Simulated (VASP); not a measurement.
# InBiTe2 with LDA: from relaxation to properties, part 2 of 4

Wanted: the relaxed cell of InBiTe2 and its properties. The cell is invented: it takes the structure of a Materials Project entry for BiTe (space group 166 there), with some of its atoms replaced by other elements, volume scaled by an estimate. It may not be a known or stable phase. The atoms of the start are displaced at random from the sites of a P2/m cell.

VASP 6.6.1; LDA; plane waves and PAW (Bi_d, Te, In_d); invented cell.

Still holding for the runs below: The k-mesh is coarse for a metal.

So far. Step 2 (Rough relaxation of the start cell): It ends with a largest force of 0.024 eV/Å and a pressure of -0.11 GPa.

### Step 3. Relaxing cell and atoms (LDA)

Properties are meant for the cell that this level of theory prefers, so cell and atoms are relaxed first (ISIF = 3) until forces and stress are small; EDIFFG sets the threshold.

Contents of INCAR:

```
SYSTEM = InBiTe2
PREC = Accurate
ENCUT = 400
EDIFF = 1E-06
NELM = 100
ISMEAR = 0
SIGMA = 0.05
LREAL = .FALSE.
ALGO = Normal
GGA = CA
NBANDS = 26
LORBIT = 11
LWAVE = .FALSE.
LCHARG = .FALSE.
KPAR = 2
IBRION = 2
NSW = 60
ISIF = 3
EDIFFG = -0.01
```

Contents of POSCAR:

```
InBiTe2
1.0
    4.4565597672      0.0000115839      0.3614712426
    0.0000287087      4.4817143177     -0.0001779809
   -0.5870906779     -0.0002444074      6.1152375406
Bi Te In
1 2 1
Direct
    0.9997075021      0.9974423296      0.4996444368
    0.4995923138      0.4983045368      0.4993454421
    0.9999015134      0.9993624093      0.0000136071
    0.5011346707      0.5000477243      0.0004375140
```

Contents of KPOINTS:

```
Automatic mesh
0
Gamma
5 5 4
0 0 0
```

PAW data sets: Bi_d, Te and In_d (LDA family, release 64).

Run with:

```console
mpirun -np 2 vasp_std
```

Log:

```text
[... set-up lines as in an earlier step ...]
 entering main loop
       N       E                     dE             d eps       ncg     rms          rms(c)
DAV:   1     0.321605703260E+03    0.32161E+03   -0.16130E+04  2652   0.134E+03
DAV:   2     0.152571199256E+02   -0.30635E+03   -0.30115E+03  2758   0.365E+02
DAV:   3    -0.151594200178E+02   -0.30417E+02   -0.29921E+02  3432   0.132E+02
DAV:   4    -0.163442926549E+02   -0.11849E+01   -0.11785E+01  3378   0.281E+01
DAV:   5    -0.163915138887E+02   -0.47221E-01   -0.47214E-01  4014   0.524E+00    0.787E+00
DAV:   6    -0.162249939136E+02    0.16652E+00   -0.44802E-01  3276   0.437E+00    0.523E+00
DAV:   7    -0.162229389908E+02    0.20549E-02   -0.14863E-01  3272   0.216E+00    0.110E+00
DAV:   8    -0.162192965530E+02    0.36424E-02   -0.41938E-02  3138   0.128E+00    0.435E-01
DAV:   9    -0.162186777312E+02    0.61882E-03   -0.13037E-02  3068   0.535E-01    0.194E-01
DAV:  10    -0.162183078774E+02    0.36985E-03   -0.12796E-03  3266   0.218E-01    0.908E-02
DAV:  11    -0.162182915942E+02    0.16283E-04   -0.41686E-04  3384   0.913E-02    0.598E-02
DAV:  12    -0.162182966275E+02   -0.50334E-05   -0.49316E-05  3210   0.352E-02    0.350E-02
DAV:  13    -0.162182964592E+02    0.16831E-06   -0.32656E-06  2474   0.141E-02
   1 F= -.16218296E+02 E0= -.16216217E+02  d E =-.162183E+02
 curvature:   0.00 expect dE= 0.000E+00 dE for cont linesearch  0.000E+00
 trial: gam= 0.00000 g(F)=  0.589E-04 g(S)=  0.401E-01 ort = 0.000E+00 (trialstep = 0.100E+01)
 search vector abs. value=  0.402E-01
 bond charge predicted
       N       E                     dE             d eps       ncg     rms          rms(c)
DAV:   1    -0.164138926488E+02   -0.19560E+00   -0.58810E+00  2730   0.169E+01    0.209E+00
DAV:   2    -0.162904626851E+02    0.12343E+00   -0.29182E-01  2886   0.439E+00    0.109E+00
DAV:   3    -0.162435572794E+02    0.46905E-01   -0.73116E-02  3060   0.162E+00    0.658E-01
DAV:   4    -0.162387839156E+02    0.47734E-02   -0.12348E-02  3528   0.787E-01    0.212E-01
DAV:   5    -0.162383559480E+02    0.42797E-03   -0.30682E-03  3114   0.344E-01    0.119E-01
DAV:   6    -0.162383291919E+02    0.26756E-04   -0.34385E-04  3350   0.135E-01    0.856E-02
DAV:   7    -0.162383196282E+02    0.95637E-05   -0.41884E-05  3568   0.448E-02    0.139E-02
DAV:   8    -0.162383197526E+02   -0.12443E-06   -0.47688E-06  2838   0.136E-02
   2 F= -.16238320E+02 E0= -.16235760E+02  d E =-.200233E-01
[... from here on, the cycles between the ionic steps are left out ...]
   3 F= -.16238090E+02 E0= -.16235696E+02  d E =-.197934E-01
   4 F= -.16238605E+02 E0= -.16236165E+02  d E =-.203083E-01
   5 F= -.16238606E+02 E0= -.16236182E+02  d E =-.203099E-01
   6 F= -.16239096E+02 E0= -.16236801E+02  d E =-.489775E-03
   7 F= -.16241173E+02 E0= -.16239532E+02  d E =-.256685E-02
   8 F= -.16245034E+02 E0= -.16243985E+02  d E =-.642779E-02
   9 F= -.16244771E+02 E0= -.16243831E+02  d E =-.616425E-02
  10 F= -.16246512E+02 E0= -.16245629E+02  d E =-.790535E-02
  11 F= -.16246815E+02 E0= -.16245952E+02  d E =-.303591E-03
  12 F= -.16247376E+02 E0= -.16246540E+02  d E =-.864178E-03
  13 F= -.16247439E+02 E0= -.16246585E+02  d E =-.927192E-03
  14 F= -.16247823E+02 E0= -.16246971E+02  d E =-.383857E-03
  15 F= -.16248801E+02 E0= -.16247946E+02  d E =-.136251E-02
  16 F= -.16249779E+02 E0= -.16248879E+02  d E =-.234052E-02
  17 F= -.16249871E+02 E0= -.16248944E+02  d E =-.243177E-02
  18 F= -.16250336E+02 E0= -.16249388E+02  d E =-.465195E-03
  19 F= -.16250366E+02 E0= -.16249408E+02  d E =-.495528E-03
  20 F= -.16250431E+02 E0= -.16249485E+02  d E =-.646584E-04
  21 F= -.16250510E+02 E0= -.16249594E+02  d E =-.143420E-03
 curvature:  -1.96 expect dE=-0.781E-04 dE for cont linesearch -0.115E-07
 trial: gam= 0.40604 g(F)=  0.954E-06 g(S)=  0.389E-04 ort =-0.850E-06 (trialstep = 0.124E+01)
 search vector abs. value=  0.594E-04
 bond charge predicted
       N       E                     dE             d eps       ncg     rms          rms(c)
DAV:   1    -0.162509752589E+02   -0.46542E-03   -0.16197E-02  3200   0.134E+00    0.122E-01
DAV:   2    -0.162506290471E+02    0.34621E-03   -0.91993E-04  3226   0.397E-01    0.551E-02
DAV:   3    -0.162505287483E+02    0.10030E-03   -0.24965E-04  3298   0.193E-01    0.172E-02
DAV:   4    -0.162505242421E+02    0.45062E-05   -0.28583E-05  3462   0.433E-02    0.102E-02
DAV:   5    -0.162505236798E+02    0.56224E-06   -0.17790E-06  1768   0.132E-02
  22 F= -.16250524E+02 E0= -.16249636E+02  d E =-.140459E-04
 trial-energy change:   -0.000014  1 .order   -0.000017   -0.000049    0.000015
 step:   0.9443(harm=  0.9443)  dis= 0.00025  next Energy=   -16.250528 (dE=-0.186E-04)
 reached required accuracy - stopping structural energy minimisation
```

It took 4 min on 2 MPI ranks of AMD EPYC 9R45, shared host; peak memory 0.43 GiB.

Parts of OUTCAR (step 3):

```text
  LATTYP: Found a triclinic cell.
 ALAT       =     6.3306491476
 B/A-ratio  =     0.7079391413
 C/A-ratio  =     1.1917531000
 COS(alpha) =     0.0000616661
 COS(beta)  =     0.4101113201
 COS(gamma) =     0.7079350696

The static configuration has the point symmetry C_1 .

 Found     51 irreducible k-points:

   k-points           NKPTS =     51   k-points in BZ     NKDIM =     51   number of bands    NBANDS=     26

   dimension x,y,z NGX =    30 NGY =   30 NGZ =   40
   dimension x,y,z NGXF=    60 NGYF=   60 NGZF=   80

   ENCUT  =  400.0 eV  29.40 Ry    5.42 a.u.   7.29  7.31 10.02*2*pi/ulx,y,z

   NELECT =      40.0000    total number of electrons

 E-fermi :   6.6913

 k-point     1 :       0.0000    0.0000    0.0000
  band No.  band energies     occupation
    ...
     16       3.3111      2.00000
     17       3.8217      2.00000
     18       4.8125      2.00000
     19       4.9176      2.00000
     20       5.3397      2.00000
     21       9.3353      0.00000
     22       9.9406      0.00000
     23      10.1134      0.00000
     24      10.3516      0.00000
     25      11.7199      0.00000
    ...

 k-point     2 :       0.2000   -0.0000    0.0000
  band No.  band energies     occupation
    ...
     16       3.0745      2.00000
     17       3.7255      2.00000
     18       4.5546      2.00000
     19       5.1030      2.00000
     20       6.3379      2.00000
     21       8.4394      0.00000
     22       8.6274      0.00000
     23      10.3817      0.00000
     24      10.4611      0.00000
     25      11.5319      0.00000
    ...

  Total       -0.0017016     -0.0012677     -0.0206596     -0.0011649      0.0000005      0.0014619
  in kB       -0.0223084     -0.0166203     -0.2708551     -0.0152719      0.0000068      0.0191654
  external PRESSURE =      -0.1032613 kB  Pullay stress =       0.0000000 kB

  energy-cutoff  :      400.00
  volume of cell :      122.21
      direct lattice vectors                 reciprocal lattice vectors
     4.276896506  0.000024179  0.375865047     0.231996577 -0.000000581  0.020684688
     0.000015911  4.543778618 -0.000050782    -0.000001431  0.220081145  0.000002121
    -0.556323361 -0.000063748  6.239645184    -0.013975058  0.000001826  0.159019515

 POSITION                                       TOTAL-FORCE (eV/Angst)
 -----------------------------------------------------------------------------------
      3.99865      4.53745      3.49511         0.001056      0.000781     -0.000862
      1.86080      2.26573      3.30663        -0.000912      0.000271      0.000371
     -0.55577      4.53862      6.23881         0.000382     -0.000278      0.000455
      1.58294      2.26738      6.42660        -0.000525     -0.000773      0.000037
 -----------------------------------------------------------------------------------
    total drift:                               -0.000160      0.000646     -0.000125

  FREE ENERGIE OF THE ION-ELECTRON SYSTEM (eV)
  ---------------------------------------------------
  free  energy   TOTEN  =       -16.2505236798 eV

  energy  without entropy=      -16.2487487818  energy(sigma->0) =      -16.24963623

 total charge
# of ion       s       p       d       tot
------------------------------------------
    1        1.578   1.237   9.936  12.752
    2        1.406   1.934   0.041   3.381
    3        1.402   1.944   0.037   3.383
    4        1.024   0.446   9.861  11.331
--------------------------------------------------
tot          5.410   5.561  19.875  30.846

[... 2 parts as in an earlier step ...]

[... 7 further parts left out ...]
```

CONTCAR:

```
InBiTe2
   1.00000000000000
     4.2768965059452260    0.0000241788437687    0.3758650466457594
     0.0000159105244300    4.5437786177505730   -0.0000507818840296
    -0.5563233612051834   -0.0000637475094600    6.2396451837419420
  Bi              Te              In
     1     2     1
Direct
     0.9999662919906027    0.9986096504985372    0.4999170155736730
     0.5000951613341884    0.4986496126357863    0.4998177078675071
     0.0001075353643934    0.9988788871358927    0.9998685031649958
     0.5001670113108126    0.4990188497297827    0.9998377733938217
```

Relaxation path:

| step | energy less that of the first step (eV) | largest force (eV/Å) | pressure (GPa) | volume (Å³) |
| --- | --- | --- | --- | --- |
| 1 | 0.0000 | 0.0230 | -0.15 | 123.09 |
| 2 | -0.0200 | 0.0146 | -0.03 | 122.56 |
| 3 | -0.0198 | 0.0131 | 0.03 | 122.40 |
| 4 | -0.0203 | 0.0140 | 0.00 | 122.50 |
| 5 | -0.0203 | 0.0138 | 0.00 | 122.48 |
| 6 | -0.0208 | 0.0109 | 0.00 | 122.47 |
| 7 | -0.0229 | 0.0046 | 0.02 | 122.42 |
| 8 | -0.0267 | 0.0243 | 0.04 | 122.31 |
| 9 | -0.0265 | 0.0710 | 0.05 | 122.01 |
| 10 | -0.0282 | 0.0452 | 0.04 | 122.19 |
| 11 | -0.0285 | 0.0459 | 0.04 | 122.20 |
| 12 | -0.0291 | 0.0474 | -0.01 | 122.24 |
| 13 | -0.0291 | 0.0480 | -0.03 | 122.26 |
| 14 | -0.0295 | 0.0437 | -0.03 | 122.23 |
| 15 | -0.0305 | 0.0311 | 0.01 | 122.14 |
| 16 | -0.0315 | 0.0074 | 0.08 | 121.95 |
| 17 | -0.0316 | 0.0119 | 0.12 | 121.88 |
| 18 | -0.0320 | 0.0161 | 0.02 | 122.13 |
| 19 | -0.0321 | 0.0175 | -0.02 | 122.21 |
| 20 | -0.0321 | 0.0139 | -0.02 | 122.18 |
| 21 | -0.0322 | 0.0032 | 0.03 | 122.09 |
| 22 | -0.0322 | 0.0016 | -0.01 | 122.21 |

| cell as run | before | after | change |
| --- | --- | --- | --- |
| a (Å) | 4.471 | 4.293 | -4.0 % |
| b (Å) | 4.482 | 4.544 | +1.4 % |
| c (Å) | 6.143 | 6.264 | +2.0 % |
| β (°) | 90.85 | 90.07 | -0.9 % |
| volume (Å³/atom) | 30.77 | 30.55 | -0.7 % |

The relaxed structure:

```
Bi Te In
1.0
     4.27690    0.00002    0.37587
     0.00002    4.54378   -0.00005
    -0.55632   -0.00006    6.23965
Bi Te In
1 2 1
Cartesian
  3.9987 4.5375 3.4951
  1.8608 2.2657 3.3066
  4.2774 4.5387 0.3750
  2.1393 2.2674 0.1870
```

This step gave:

- irreducible k-points: 51
- free energy (TOTEN): -16.25 eV
- energy at zero smearing: -16.25 eV
- Fermi energy: 6.691 eV
- pressure: -0.01033 GPa
- SCF cycles over all ionic steps: 138

It ends with a largest force of 0.002 eV/Å and a pressure of -0.01 GPa.

[end of part 2 of 4]

[Lines on the potential files, build, host, timing and source positions are cut from VASP's logs without a mark.]

[Logs are printed without paths, hosts, clocks, repeated set-up lines and the standing remarks that a program may print on its own settings, such as how far it seeks lower states.]

[Hosts, paths, dates, database ids (printed as entryN), source tags and the programs' standing remarks are cut or masked in the printed files.]

[A measured line is paired with the nearest computed mode of its activity, which favours agreement.]

[In band tables of VASP the shares of atoms and orbitals are scaled to a sum of 1 inside the atoms' spheres.]
